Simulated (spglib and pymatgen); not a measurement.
```yaml
crystal:
  lattice:
    - [0.00000, 5.39920, 5.39920]
    - [5.39920, 0.00000, 5.39920]
    - [5.39920, 5.39920, 0.00000]
  atoms:
    - { symbol: Rb, position: [0.75000, 0.75000, 0.75000] }
    - { symbol: Rb, position: [0.25000, 0.25000, 0.25000] }
    - { symbol: Tb, position: [0.00000, 0.00000, 0.00000] }
    - { symbol: Ag, position: [0.50000, 0.50000, 0.50000] }
    - { symbol: Cl, position: [0.75483, 0.24517, 0.24517] }
    - { symbol: Cl, position: [0.24517, 0.75483, 0.75483] }
    - { symbol: Cl, position: [0.24517, 0.75483, 0.24517] }
    - { symbol: Cl, position: [0.75483, 0.24517, 0.75483] }
    - { symbol: Cl, position: [0.24517, 0.24517, 0.75483] }
    - { symbol: Cl, position: [0.75483, 0.75483, 0.24517] }
```

Compute the reciprocal basis b1, b2, b3 (a_i·b_j = 2π δ_ij).

rows in 1/Å:
```
-0.5819   0.5819   0.5819
 0.5819  -0.5819   0.5819
 0.5819   0.5819  -0.5819
```

Zone volume 0.7880 Å⁻³.

How many irreducible k-points remain of a Γ-centred 8×8×8 mesh, with time reversal?

29 of 512.

Which high-symmetry points and path would a band plot use?

This is not unique; one that fits is the path of Hinuma et al. (seekpath, lattice type cF2): Γ–X, X–U, K–Γ, Γ–L, L–W, W–X.

```json
[
 {"point": "Γ", "k1": "0.0000", "k2": "0.0000", "k3": "0.0000"},
 {"point": "X", "k1": "0.5000", "k2": "0.0000", "k3": "0.5000"},
 {"point": "U", "k1": "0.6250", "k2": "0.2500", "k3": "0.6250"},
 {"point": "K", "k1": "0.3750", "k2": "0.3750", "k3": "0.7500"},
 {"point": "L", "k1": "0.5000", "k2": "0.5000", "k3": "0.5000"},
 {"point": "W", "k1": "0.5000", "k2": "0.2500", "k3": "0.7500"}
]
```

Coordinates from mp-1111724 of the Materials Project (computed, not measured). Analysis: spglib and pymatgen, 0.01 Å.
